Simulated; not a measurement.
Convergence study of the k-point mesh for TiN (I4mm, 2 atoms in the cell)

```xyz
2
Lattice="0.0000 2.1306 2.1306 2.1306 0.0000 2.1306 2.1306 2.1306 0.0000" Properties=species:S:1:pos:R:3 pbc="T T T"
Ti     0.0000     0.0000     0.0500
N      2.1306     2.1306     2.1306
```

Method of the run: PBEsol, default PAW files made with PBE (plane waves).

Base settings: basis.ecutwfc = 30.9 Ry; kpoints.mp_grid.grid = 13 13 13; hamiltonian.xc = pbesol; hamiltonian.pseudopotentials = {kind: paw} (the program's default PAW files); scf.occupations.method = fermi_dirac; scf.occupations.width = 0.0073 Ry.

The second cell is the first with its lattice scaled by 0.98.

Only quantities that move along the ladder and can be compared are tabulated.

The count of work is k-points × plane waves × bands × iterations; it is no time. Core times come from one kind of shared machine, to one figure; runs under 30 s give none.

The starting cell has typed, rounded lattice constants, without a prior relaxation at this level. Its lattice was rescaled by up to half a per cent. One atom was moved a little off its site on purpose. Spin polarisation is off; with an odd number of electrons in the cell that forces a metal, and a magnetic state may lie lower. In the base run, with a pressure of about -11 GPa the cell is away from its equilibrium volume at this level. The program's pressure includes its estimate of the finite-basis (Pulay) stress.

```tsv
kpoints.mp_grid.grid	free energy less the last step's (meV/atom)	energy of the compressed cell less the first (meV/atom)	pressure (GPa)	largest difference of a force vector from the last step's (eV/Å)	count of work / last	core time / last (rough)
2 2 2	262.57	8.98	-6.79	2.214	0.00078	–
3 3 3	60.08	-0.09	-8.52	0.181	0.0010	–
4 4 4	12.69	-6.41	-10.13	0.084	0.0022	–
5 5 5	-3.39	-7.82	-10.53	0.031	0.0030	–
6 6 6	-5.41	-8.82	-10.79	0.022	0.0050	–
7 7 7	0.26	-8.45	-10.65	0.011	0.0067	–
8 8 8	3.33	-7.86	-10.50	0.004	0.0099	–
9 9 9	-2.10	-8.68	-10.72	0.007	0.013	–
10 10 10	-0.94	-8.60	-10.71	0.007	0.017	–
11 11 11	1.93	-8.04	-10.56	0.007	0.021	–
13 13 13	-0.54	-8.57	-10.69	0.002	0.033	–
14 14 14	0.49	-8.28	-10.63	0.001	0.041	–
16 16 16	-0.17	-8.46	-10.66	0.000	0.059	–
17 17 17	-0.04	-8.45	-10.66	0.000	0.068	–
19 19 19	-0.01	-8.45	-10.66	0.000	0.092	–
23 23 23	-0.05	-8.47	-10.66	0.000	0.16	0.2
26 26 26	-0.01	-8.45	-10.66	0.000	0.22	0.3
29 29 29	0.00	-8.43	-10.66	0.000	0.30	0.3
32 32 32	0.01	-8.44	-10.66	0.000	0.40	0.4
35 35 35	0.00	-8.43	-10.66	0.000	0.52	0.6
39 39 39	0.00	-8.44	-10.66	0.000	0.70	0.8
44 44 44	0.00	-8.44	-10.66	0.000	1.0	1
```

Coarsest kpoints.mp_grid.grid that holds the energy of the compressed cell less the first within 1 meV/atom of the last step, with all finer ones: 5 5 5, at 0.0030 of the last step's count of work; the step before is off by 2.0 meV/atom.

Coarsest kpoints.mp_grid.grid that holds the pressure within 0.2 GPa of the last step, with all finer ones: 5 5 5, at 0.0030 of the last step's count of work; the step before is off by 0.52 GPa.

Coarsest kpoints.mp_grid.grid that holds the free energy within 5 meV/atom of the last step, with all finer ones: 7 7 7, at 0.0067 of the last step's count of work; the step before is off by 5.4 meV/atom.

The energy difference between the two cells stays within 1 meV/atom of the last step's from 5 5 5 on, the total only from 13 13 13 on: much of the error is common to both cells and cancels.

Keys are those of the program.
